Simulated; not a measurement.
## A single-molecule junction: chain of 1 furan ring with nitrile ends, between Au (111) faces with adatoms

Where do the molecule's levels lie against the Fermi level, and what passes?

Program: an electronic-structure code. Level of theory: DFT PBE, plane waves, PAW; relaxation of a junction, electrodes held but for their tips, in the first sound run; inputs show where later runs differ. Results are calculated unless marked as measured.

## (1) Set-up

The cell holds 58 atoms: 47 Au, 2 N, 6 C, 1 O and 2 H. Cell: a = 8.825 Å, b = 8.825 Å, c = 24.974 Å, α = 90.0°, β = 90.0°, γ = 60.0°. Electrodes: Au (111) 3x3 face with an adatom; the apex atoms were set 10.900 Å apart; the free molecule is N#Cc1ccc(C#N)o1. Regions: lower lead, 28 atoms (28 Au); bridge, 11 atoms (2 N, 6 C, 1 O and 2 H); upper lead, 19 atoms (19 Au). The structure is stacked along c, and the current runs across the ab planes.

## (2) Relaxing the junction

The bridge and the electrodes' tips relax, while 45 atoms stay at the lead's spacing, so that the ends still repeat as a lead.

input.yaml

```yaml
crystal:
  lattice:
    - [8.8246926292, 0.0, 0.0]
    - [4.4123463146, 7.6424079975, 0.0]
    - [0.0, 0.0, 24.9743332574]
  atoms:
    - { symbol: Au, position: [0.833333333, 0.833333333, 0.0] }
    - { symbol: Au, position: [0.833333333, 0.166666667, 0.0] }
    - { symbol: Au, position: [0.833333333, 0.5, 0.0] }
    - { symbol: Au, position: [0.166666667, 0.833333333, 0.0] }
    - { symbol: Au, position: [0.166666667, 0.166666667, 0.0] }
    - { symbol: Au, position: [0.166666667, 0.5, 0.0] }
    - { symbol: Au, position: [0.5, 0.833333333, 0.0] }
    - { symbol: Au, position: [0.5, 0.166666667, 0.0] }
    - { symbol: Au, position: [0.5, 0.5, 0.0] }
    - { symbol: Au, position: [0.944444444, 0.944444444, 0.096169819] }
    - { symbol: Au, position: [0.944444444, 0.277777778, 0.096169819] }
    - { symbol: Au, position: [0.944444444, 0.611111111, 0.096169819] }
    - { symbol: Au, position: [0.277777778, 0.944444444, 0.096169819] }
    - { symbol: Au, position: [0.277777778, 0.277777778, 0.096169819] }
    - { symbol: Au, position: [0.277777778, 0.611111111, 0.096169819] }
    - { symbol: Au, position: [0.611111111, 0.944444444, 0.096169819] }
    - { symbol: Au, position: [0.611111111, 0.277777778, 0.096169819] }
    - { symbol: Au, position: [0.611111111, 0.611111111, 0.096169819] }
    - { symbol: Au, position: [0.055555556, 0.055555556, 0.192339639] }
    - { symbol: Au, position: [0.055555556, 0.388888889, 0.192339639] }
    - { symbol: Au, position: [0.055555556, 0.722222222, 0.192339639] }
    - { symbol: Au, position: [0.388888889, 0.055555556, 0.192339639] }
    - { symbol: Au, position: [0.388888889, 0.388888889, 0.192339639] }
    - { symbol: Au, position: [0.388888889, 0.722222222, 0.192339639] }
    - { symbol: Au, position: [0.722222222, 0.055555556, 0.192339639] }
    - { symbol: Au, position: [0.722222222, 0.388888889, 0.192339639] }
    - { symbol: Au, position: [0.722222222, 0.722222222, 0.192339639] }
    - { symbol: Au, position: [0.5, 0.5, 0.281777571] }
    - { symbol: "N", position: [0.603183755, 0.499996697, 0.362623734] }
    - { symbol: C, position: [0.657257344, 0.499994966, 0.404991278] }
    - { symbol: C, position: [0.726566299, 0.499993711, 0.456297815] }
    - { symbol: C, position: [0.876572144, 0.49999437, 0.471572217] }
    - { symbol: C, position: [0.876571911, 0.499994782, 0.52842776] }
    - { symbol: C, position: [0.726566151, 0.499993946, 0.543702166] }
    - { symbol: O, position: [0.634129682, 0.499992834, 0.499999986] }
    - { symbol: C, position: [0.657257156, 0.49999528, 0.595008706] }
    - { symbol: "N", position: [0.603183623, 0.499996903, 0.637376262] }
    - { symbol: H, position: [0.973764027, 0.499995336, 0.445144345] }
    - { symbol: H, position: [0.973763518, 0.499996242, 0.554855639] }
    - { symbol: Au, position: [0.5, 0.5, 0.718222429] }
    - { symbol: Au, position: [0.277777778, 0.277777778, 0.807660361] }
    - { symbol: Au, position: [0.277777778, 0.611111111, 0.807660361] }
    - { symbol: Au, position: [0.277777778, 0.944444444, 0.807660361] }
    - { symbol: Au, position: [0.611111111, 0.277777778, 0.807660361] }
    - { symbol: Au, position: [0.611111111, 0.611111111, 0.807660361] }
    - { symbol: Au, position: [0.611111111, 0.944444444, 0.807660361] }
    - { symbol: Au, position: [0.944444444, 0.277777778, 0.807660361] }
    - { symbol: Au, position: [0.944444444, 0.611111111, 0.807660361] }
    - { symbol: Au, position: [0.944444444, 0.944444444, 0.807660361] }
    - { symbol: Au, position: [0.388888889, 0.388888889, 0.903830181] }
    - { symbol: Au, position: [0.388888889, 0.722222222, 0.903830181] }
    - { symbol: Au, position: [0.388888889, 0.055555556, 0.903830181] }
    - { symbol: Au, position: [0.722222222, 0.388888889, 0.903830181] }
    - { symbol: Au, position: [0.722222222, 0.722222222, 0.903830181] }
    - { symbol: Au, position: [0.722222222, 0.055555556, 0.903830181] }
    - { symbol: Au, position: [0.055555556, 0.388888889, 0.903830181] }
    - { symbol: Au, position: [0.055555556, 0.722222222, 0.903830181] }
    - { symbol: Au, position: [0.055555556, 0.055555556, 0.903830181] }
kpoints:
  mp_grid: { grid: [2, 2, 1] }
scf:
  occupations: { method: fermi_dirac, width: 0.1 }
hamiltonian:
  xc: pbe
relax:
  constraints:
    - { sites: [0, 1, 2, 3, 4, 5, 6, 7, 8, 9, 10, 11, 12, 13, 14, 15, 16, 17, 18, 19, 20, 21, 22, 23, 24, 25, 26, 40, 41, 42, 43, 44, 45, 46, 47, 48, 49, 50, 51, 52, 53, 54, 55, 56, 57] }
  f_tol: 0.05
  max_steps: 35
```

Launch:

```bash
$ dft run input.yaml --threads 16 --pin off --max-ram 61440MiB --backend cuda --events-out ev --progress --plain --runs-dir out --max-vram 78GiB
```

Numbers of over 12 decimals in the logs are rounded to 6 here.

The log of the run:

```text
Warning: the atoms were moved onto the symmetric positions of the space group found under crystal.symmetry.tolerance 1.0e-5 (fractional; no operation is sought that the atoms, as they stand in a round, miss by more than twice it, and no atom is moved by as much as it), and the run uses the moved positions. Before a round's move an operation carried an atom to 9.51e-5 Å from where it should land, the largest such dist [...]
Engine: dft, aarch64-unknown-linux-gnu
Pseudopotentials: kind: paw
Pseudopotential: Au, paw, valence charge 19, recommended cutoff 420 eV (normal), Au.paw
Pseudopotential: N, paw, valence charge 5, recommended cutoff 420 eV (normal), N.paw
Pseudopotential: C, paw, valence charge 4, recommended cutoff 420 eV (normal), C.paw
Pseudopotential: O, paw, valence charge 6, recommended cutoff 420 eV (normal), O.paw
Pseudopotential: H, paw, valence charge 1, recommended cutoff 420 eV (normal), H.paw
Functional definition: PBE
  parameter kappa = 0.804
  parameter beta = 0.066725
  exchange = pbe_x(kappa = kappa, mu = beta*pi^2/3)
  correlation = pbe_c(beta = beta)
device memory: the entry about to start is reckoned to put 14.4 GiB on a device that reports 150.8 GiB free (of which the cap on the GPU budget leaves the run 78.0 GiB)
GPU FFT provider: cuFFT
GPU libraries: cuBLAS 13.8.1, cuFFT 12.4.0, cuSOLVER 12.3.2
GPU matrix products: emulated (plane waves: as basis.precision tells), large ones in fixed point in workspaces of 1.00 GiB
Crystal: 58 atoms, lattice volume = 1684.317 Å³
Basis set: ecut = 420 eV, 32945 PW (Γ), exchange–correlation on 120×120×360 points (8 copies of the dense FFT grid, shifted against one another)
Bands: 561, of which v1, the nominal top of the filled ones, is band 468 counted from 1 (467 counted from 0)
Symmetry: 2 space group operations
Space group: C2 (ITA 5), of the structure as read, at distance tolerance 1.2e-4 Å
k-points: 3 of 4
Non-local potential: Au, projectors of the file, l = 0: 3, l = 1: 2, l = 2: 2, l = 3: 1
Non-local potential: N, projectors of the file, l = 0: 2, l = 1: 2, l = 2: 1
Non-local potential: C, projectors of the file, l = 0: 2, l = 1: 2, l = 2: 1
Non-local potential: O, projectors of the file, l = 0: 2, l = 1: 2, l = 2: 1
Non-local potential: H, projectors of the file, l = 0: 2, l = 1: 1
PAW form: soft (Blöchl's): semilocal exchange-correlation on the pseudo side does not see the compensation charge
PAW one-centre angular grid: Au, 590 points (default); XC on 64 Gauss nodes
PAW one-centre angular grid: N, 110 points (default); XC on 64 Gauss nodes
PAW one-centre angular grid: C, 110 points (default); XC on 64 Gauss nodes
PAW one-centre angular grid: O, 110 points (default); XC on 64 Gauss nodes
PAW one-centre angular grid: H, 110 points (default); XC on 64 Gauss nodes
Initial density: superposition of atomic densities (neutral atoms: chi_scale 0, normalization atom), corrected by the library's trained network
Initial wavefunctions: pseudopotential atomic-orbital guess
GPU buffer pool allocated for 648000 grid points (all kernels)
GPU transforms: local potential and band sums: pruned to the plane-wave sphere, on 60×60×180
Functional: x = pbe(κ = 0.804, μ = 0.219515), c = pbe(β = 0.066725)
SCF iter   1: F=—  HF=-620879.262933 eV  |F-HF|=—  |Δ(HF+E_count)|=         —  Δρ=4.29e-3  dr2=1.90e0  ethr=1.77e-3  ⟨swp⟩=6.0  Hψ=6313  notcnv=0  defer=52
preconditioner: auto → LDOS  [metal: Δε(μ)=0.032 eV  Ē_g=8.945 eV  σ=0.100 eV  W_gap=0.08  n_scr=438 (ndim 8)  ℏωp=21.4 eV  f_vac=0.409  D(μ)=33.01/eV (n_scr^D=188)  β→1.0]
SCF iter   2: F=—  HF=-620881.478463 eV  |F-HF|=—  |Δ(HF+E_count)|=    2.22e0  Δρ=1.58e-2  dr2=2.91e1  ethr=2.03e-4  ⟨swp⟩=3.0  Hψ=3755  notcnv=0  defer=185  recentre
SCF iter   3: F=—  HF=-620879.034647 eV  |F-HF|=—  |Δ(HF+E_count)|=    2.44e0  Δρ=2.81e-3  dr2=1.01e0  ethr=2.03e-4  ⟨swp⟩=3.0  Hψ=3642  notcnv=0  defer=175
SCF iter   4: F=—  HF=-620878.786910 eV  |F-HF|=—  |Δ(HF+E_count)|=   2.48e-1  Δρ=1.91e-3  dr2=3.06e-1  ethr=1.08e-4  ⟨swp⟩=2.0  Hψ=2858  notcnv=0  defer=180
SCF iter   5: F=—  HF=-620878.747011 eV  |F-HF|=—  |Δ(HF+E_count)|=   3.99e-2  Δρ=5.84e-4  dr2=1.41e-2  ethr=3.28e-5  ⟨swp⟩=2.3  Hψ=3061  notcnv=0  defer=176
SCF iter   6: F=—  HF=-620878.760346 eV  |F-HF|=—  |Δ(HF+E_count)|=   1.33e-2  Δρ=9.16e-4  dr2=1.29e-1  ethr=1.51e-6  ⟨swp⟩=2.0  Hψ=2698  notcnv=0  defer=175
SCF iter   7: F=—  HF=-620878.754683 eV  |F-HF|=—  |Δ(HF+E_count)|=   5.66e-3  Δρ=1.32e-4  dr2=8.17e-4  ethr=1.51e-6  ⟨swp⟩=2.0  Hψ=2224  notcnv=0  defer=175
SCF iter   8: F=—  HF=-620878.754758 eV  |F-HF|=—  |Δ(HF+E_count)|=   7.46e-5  Δρ=1.06e-4  dr2=1.63e-3  ethr=8.73e-8  ⟨swp⟩=2.0  Hψ=2214  notcnv=0  defer=175
SCF iter   9: F=—  HF=-620878.754716 eV  |F-HF|=—  |Δ(HF+E_count)|=   4.18e-5  Δρ=4.92e-5  dr2=3.43e-4  ethr=8.73e-8  ⟨swp⟩=1.7  Hψ=1557  notcnv=0  defer=174
SCF iter  10: F=-620878.754667 eV  HF=-620878.754706 eV  |F-HF|=3.90e-5  |Δ(HF+E_count)|=   9.79e-6  Δρ=1.86e-5  dr2=4.08e-5  ethr=6.68e-9  ⟨swp⟩=3.0  Hψ=4334  notcnv=0
SCF 1 converged in 10 iterations: F = -620878.754667 eV  dr2 = 4.08e-5
  greatest PAW one-centre occupation: 1.000 electrons in one spin orbital (limit 2), on the Au atom at site 41 (counted from 0), in its partial waves of l = 0
relax step   1: F+E_penalty+E_count = -620878.75466713 eV  Δ(F+E_penalty+E_count) = +0.000e0 eV  max|allowed force component| = 1.241e0 eV/Å  Δτ_max = 0.0000 Å  (10 SCF iters, dr2 threshold 6.25e-5 eV, accepted)
device memory: the entry about to start is reckoned to put 13.5 GiB (of the 14.4 GiB reckoned in all, the device holds 0.8 GiB already) on a device that reports 149.8 GiB free (of which the cap on the GPU budget leaves the run 77.1 GiB)
GPU FFT provider: cuFFT
GPU libraries: cuBLAS 13.8.1, cuFFT 12.4.0, cuSOLVER 12.3.2
GPU matrix products: emulated (plane waves: as basis.precision tells), large ones in fixed point in workspaces of 1.00 GiB
Initial density: handed on by an earlier stage of this run
Initial wavefunctions: those handed on with the density
GPU buffer pool allocated for 648000 grid points (all kernels)
GPU transforms: local potential and band sums: pruned to the plane-wave sphere, on 60×60×180
iter 1 solved again at ethr=3.51e-4 eV; its pass at ethr=3.10e-3 eV (dr2=3.28e0 eV) is discarded
SCF iter   1: F=—  HF=-620879.292771 eV  |F-HF|=—  |Δ(HF+E_count)|=         —  Δρ=1.48e-2  dr2=3.30e0  ethr=3.51e-4  ⟨swp⟩=1.0  Hψ=6546  notcnv=0  defer=132
preconditioner: auto → LDOS  [metal: Δε(μ)=0.015 eV  Ē_g=8.792 eV  σ=0.100 eV  W_gap=0.04  n_scr=438 (ndim 8)  ℏωp=21.4 eV  f_vac=0.410  D(μ)=34.74/eV (n_scr^D=212)  β→1.0]
[...]
Internal energy: -620877.979483 eV  (E = F + TS)
E sigma→0 (E₀):  -620878.499114 eV
Entropy (-TS):   -1.039261 eV (-17.918 meV/atom)
Fermi energy:    8.098321 eV
--- Per-component energies (eV) ---
  E_band       = -20694.277704
  E_kinetic    = 29376.017890
  E_local      = -1061693.250765  (includes V_loc(G=0)·N_el)
  E_nonlocal   = 3808.272555
  E_hartree    = 519219.206664
  E_xc         = -11174.088261
  E_vxc        = -13503.091680  (∫ρ·V_xc dr)
  E_paw        = -457230.945283  (= ΣΔE_a)
  E_vpaw       = -17120.729549  (= ΣTr[D̂ρ^β])
  E_aug_tail   = 0.065760  (compensation charges beyond the density's cutoff)
  E_ewald      = 356816.741956
  E_smearing   = -1.039261  (= −TS)
  E_closure    = -0.000000  (closes the sum)
  Σ components = -620879.018745   (vs F -620879.018745, Δ=0.00e0)
--- Forces (eV/Å), atoms counted from 1 ---
  atom   1  Au     0.00138058     0.00341179    -0.03170991
  atom   2  Au     0.01016047    -0.01702018     0.00066156
  atom   3  Au     0.01123502     0.00000000     0.00000000
  atom   4  Au    -0.01150351     0.01882828     0.00055501
  atom   5  Au     0.00138058    -0.00341179     0.03170991
  atom   6  Au    -0.01538797     0.00000000     0.00000000
  atom   7  Au     0.01016047     0.01702018    -0.00066156
  atom   8  Au    -0.01150351    -0.01882828    -0.00055501
  atom   9  Au     0.00528227     0.00000000     0.00000000
  atom  10  Au    -0.01534252    -0.01153651    -0.22615908
  atom  11  Au    -0.08727722     0.05053855    -0.16368869
  atom  12  Au     0.00218680     0.01920480    -0.22736044
  atom  13  Au     0.00050481    -0.10677680    -0.15505742
  atom  14  Au     0.09454385     0.05475473    -0.15695347
  atom  15  Au    -0.00731147     0.00230966    -0.35705744
  atom  16  Au     0.01486373    -0.00930165    -0.22605847
  atom  17  Au    -0.00389323    -0.00532162    -0.34960842
  atom  18  Au     0.00495031     0.00593319    -0.34202565
  atom  19  Au     0.00143270     0.00657487     0.12240105
  atom  20  Au    -0.00703663    -0.00142577     0.12897473
  atom  21  Au    -0.07229567     0.04066455     0.16416751
  atom  22  Au    -0.00263203    -0.00149456     0.11727963
  atom  23  Au    -0.18738082    -0.10363425     0.22171958
  atom  24  Au    -0.01709837     0.22903427     0.21462849
  atom  25  Au     0.00065819    -0.08513456     0.15453079
  atom  26  Au     0.19191957    -0.12379507     0.21686429
  atom  27  Au     0.07710467     0.04320128     0.15448057
  atom  28  Au     0.01194814     0.00000967     0.00094143
  atom  29  N     -0.00471601    -0.00290202    -0.00366318
  atom  30  C      0.00861675     0.00243392     0.03803620
  atom  31  C      0.00087992     0.02804718    -0.00620749
  atom  32  C     -0.01853496    -0.03694091     0.00432808
  atom  33  C     -0.01853496     0.03694091    -0.00432808
  atom  34  C      0.00087992    -0.02804718     0.00620749
  atom  35  O      0.02673217     0.00000000     0.00000000
  atom  36  C      0.00861675    -0.00243392    -0.03803620
  atom  37  N     -0.00471601     0.00290202     0.00366318
  atom  38  H     -0.00015748    -0.00292261    -0.00115001
  atom  39  H     -0.00015748     0.00292261     0.00115001
  atom  40  Au     0.01194814    -0.00000967    -0.00094143
[...]
atom  47  Au     0.07710467    -0.04320128    -0.15448057
  atom  48  Au    -0.00703663     0.00142577    -0.12897473
  atom  49  Au    -0.00263203     0.00149456    -0.11727963
  atom  50  Au    -0.00731147    -0.00230966     0.35705744
  atom  51  Au    -0.00389323     0.00532162     0.34960842
  atom  52  Au    -0.01534252     0.01153651     0.22615908
  atom  53  Au     0.00495031    -0.00593319     0.34202565
  atom  54  Au    -0.08727722    -0.05053855     0.16368869
  atom  55  Au     0.00050481     0.10677680     0.15505742
  atom  56  Au     0.00218680    -0.01920480     0.22736044
  atom  57  Au     0.09454385    -0.05475473     0.15695347
  atom  58  Au     0.01486373     0.00930165     0.22605847
  max |Σ_I F_I| component: 1.97e-4 eV/Å
--- Relaxed structure (7 steps of the walk, 7 accepted, 0 SCFs on fresh bases) ---
  F+E_penalty+E_count = -620879.01874483 eV   max|allowed force component| = 3.804e-2 eV/Å
  atoms:
    - { symbol: Au, position: [0.8333333335, 0.833333, 5.1802432154160733e-17] }
    - { symbol: Au, position: [0.833333, 0.166667, 5.1802432154160733e-17] }
    - { symbol: Au, position: [0.833333, 0.500000, 5.1802432154160733e-17] }
    - { symbol: Au, position: [0.166667, 0.833333, 5.1802432154160733e-17] }
    - { symbol: Au, position: [0.166667, 0.166667, 5.1802432154160733e-17] }
    - { symbol: Au, position: [0.166667, 0.500000, 5.1802432154160733e-17] }
    - { symbol: Au, position: [0.500000, 0.833333, 5.1802432154160733e-17] }
    - { symbol: Au, position: [0.500000, 0.166667, 5.1802432154160733e-17] }
    - { symbol: Au, position: [0.500000, 0.500000, 5.1802432154160733e-17] }
    - { symbol: Au, position: [0.944444, 0.944444, 0.096170] }
    - { symbol: Au, position: [0.944444, 0.277777778, 0.096170] }
    - { symbol: Au, position: [0.944444, 0.611111111, 0.096170] }
    - { symbol: Au, position: [0.277778, 0.944444, 0.096170] }
    - { symbol: Au, position: [0.277778, 0.277777778, 0.096170] }
    - { symbol: Au, position: [0.277778, 0.611111111, 0.096170] }
    - { symbol: Au, position: [0.611111, 0.944444, 0.096170] }
    - { symbol: Au, position: [0.611111, 0.277777778, 0.096170] }
    - { symbol: Au, position: [0.611111111, 0.611111111, 0.096170] }
    - { symbol: Au, position: [0.055556, 0.055556, 0.192340] }
    - { symbol: Au, position: [0.055556, 0.388889, 0.192340] }
    - { symbol: Au, position: [0.055556, 0.722222222, 0.192340] }
    - { symbol: Au, position: [0.388889, 0.055556, 0.192340] }
    - { symbol: Au, position: [0.388889, 0.388889, 0.192340] }
    - { symbol: Au, position: [0.388889, 0.722222222, 0.192340] }
    - { symbol: Au, position: [0.722222, 0.055556, 0.192340] }
    - { symbol: Au, position: [0.722222, 0.388889, 0.192340] }
    - { symbol: Au, position: [0.722222, 0.722222222, 0.192340] }
    - { symbol: Au, position: [0.495508, 0.501620, 0.279565] }
    - { symbol: N, position: [0.529110, 0.499815, 0.361584] }
    - { symbol: C, position: [0.578339, 0.499671, 0.405145] }
    - { symbol: C, position: [0.644003, 0.499663, 0.455995] }
    - { symbol: C, position: [0.794603, 0.500210, 0.471885] }
    - { symbol: C, position: [0.794813, 0.499790, 0.528115] }
    - { symbol: C, position: [0.643666, 0.500337, 0.544005] }
    - { symbol: O, position: [0.549358, 0.500000, 0.500000] }
    - { symbol: C, position: [0.578011, 0.500329, 0.594855] }
    - { symbol: N, position: [0.528925, 0.500185, 0.638416] }
    - { symbol: H, position: [0.891641, 0.500315, 0.445271] }
    - { symbol: H, position: [0.891956, 0.499685, 0.554729] }
    - { symbol: Au, position: [0.497128, 0.498380, 0.720435] }
    - { symbol: Au, position: [0.277778, 0.277777778, 0.807660] }
    - { symbol: Au, position: [0.277778, 0.611111111, 0.807660] }
    - { symbol: Au, position: [0.277778, 0.944444, 0.807660] }
    - { symbol: Au, position: [0.611111, 0.277777778, 0.807660] }
    - { symbol: Au, position: [0.611111111, 0.611111111, 0.807660] }
    - { symbol: Au, position: [0.611111, 0.944444, 0.807660] }
    - { symbol: Au, position: [0.944444, 0.277777778, 0.807660] }
    - { symbol: Au, position: [0.944444, 0.611111111, 0.807660] }
    - { symbol: Au, position: [0.944444, 0.944444, 0.807660] }
    - { symbol: Au, position: [0.388889, 0.388889, 0.903830] }
    - { symbol: Au, position: [0.388889, 0.722222222, 0.903830] }
    - { symbol: Au, position: [0.388889, 0.055556, 0.903830] }
    - { symbol: Au, position: [0.722222, 0.388889, 0.903830] }
    - { symbol: Au, position: [0.722222, 0.722222222, 0.903830] }
    - { symbol: Au, position: [0.722222, 0.055556, 0.903830] }
    - { symbol: Au, position: [0.055556, 0.388889, 0.903830] }
    - { symbol: Au, position: [0.055556, 0.722222222, 0.903830] }
    - { symbol: Au, position: [0.055556, 0.055556, 0.903830] }
[key lines of the parts left out:]
SCF converged after 4 iterations
Free energy (F): -620879.018745 eV
```

The job ended after 9.9 s (1 × NVIDIA GB200 with 16 threads of Arm Neoverse V2, shared host; peak memory 1.7 GiB; 27 s of CPU time).

This run has no spin polarisation although its electron count is odd.

Relaxation path:

| step | energy less that of the first step (eV) | largest force component (eV/Å) |
| --- | --- | --- |
| 1 | 0.0000 | 1.2412 |
| 2 | -0.1130 | 0.6048 |
| 3 | -0.2119 | 0.1551 |
| 4 | -0.2528 | 0.1318 |
| 5 | -0.2629 | 0.1409 |
| 6 | -0.2641 | 0.0386 |
| 7 | -0.2641 | 0.0380 |

The run keeps the 2 symmetry operations that it works with, so distortions that break them were not tested.

The atoms that moved most (Å):

| atom | dx | dy | dz | length |
| --- | --- | --- | --- | --- |
| O35 | -0.748 | 0.000 | 0.000 | 0.748 |
| C34 | -0.730 | 0.003 | 0.008 | 0.730 |
| C31 | -0.730 | -0.003 | -0.008 | 0.730 |
| H38 | -0.723 | 0.002 | 0.003 | 0.723 |
| H39 | -0.723 | -0.002 | -0.003 | 0.723 |
| C32 | -0.722 | 0.002 | 0.008 | 0.722 |
| C33 | -0.722 | -0.002 | -0.008 | 0.722 |
| C30 | -0.698 | -0.002 | 0.004 | 0.698 |

This step gave:

- energy at zero smearing: -620878.4991 eV

The largest force component on a free atom ends at 0.038 eV/Å, under the limit of 0.05. The apex atoms end 11.01 Å apart, and their nearest bridge atoms lie at 2.07 Å (Au–N) and 2.07 Å (Au–N).

(Continued in part 2 of 3.)

[Logs are printed without paths, hosts, clocks, repeated set-up lines and the standing remarks that a program may print on its own settings, such as how far it seeks lower states.]

[Hosts, paths, dates, database ids (printed as entryN), source tags and the programs' standing remarks are cut or masked in the printed files.]
